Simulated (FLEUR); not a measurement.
# What a tighter setting buys: kpt_div, RbCl (Fm-3m, 2 atoms in the cell)

```xyz
2
Lattice="0.0000 3.2630 3.2630 3.2630 0.0000 3.2630 3.2630 3.2630 0.0000" Properties=species:S:1:pos:R:3 pbc="T T T"
Rb     0.0000     0.0000     0.0000
Cl     3.2630     3.2630     3.2630
```

Level of theory: PBE, all-electron FLAPW (FLEUR), scalar-relativistic valence in FLEUR.

Base settings: Kmax = 3.8 1/bohr; GmaxXC = 15.2 1/bohr; xcFunctional = pbe; jspins = 1; l_soc = F; mode = gauss; fermiSmearingEnergy = 0.00036749 Htr; mesh (inpgen div1-3) = 9 9 9; inpgen gamma flag = false; Gmax = 15.2 1/bohr.

Misses are taken against the tightest run, 21 21 21, which need not be fully converged itself. The energy is the free energy per atom.

Core times come from one kind of shared machine and are given to one figure; runs under 30 s give none.

The starting cell comes from a database of computed structures (which also holds hypothetical and non-ambient phases and stackings), without a prior relaxation at this level. Its lattice was rescaled by a random factor within 2.5 % of one. Values depend on the basis (sphere radii, cutoffs, local orbitals), which need not be converged.

```tsv
kpt_div	energy less reference (meV/atom)	core time / reference (rough)
1 1 1	1287.01	–
2 2 2 (kpt_gamma: false → true)	22.23	–
3 3 3	0.90	–
4 4 4 (kpt_gamma: false → true)	0.06	–
5 5 5	0.00	–
6 6 6 (kpt_gamma: false → true)	0.00	0.1
7 7 7	0.00	0.1
8 8 8 (kpt_gamma: false → true)	0.00	0.2
9 9 9	0.00	0.2
10 10 10 (kpt_gamma: false → true)	0.00	0.2
12 12 12 (kpt_gamma: false → true)	0.00	0.3
14 14 14 (kpt_gamma: false → true)	0.00	0.5
17 17 17	0.00	0.7
21 21 21	0.00	1
```

Coarsest setting among those run that, with all tighter ones, holds the energy within 20 meV/atom of the reference: 3 3 3, off by 0.90 meV/atom; it ran in under 30 s, against roughly 200 s for the reference.
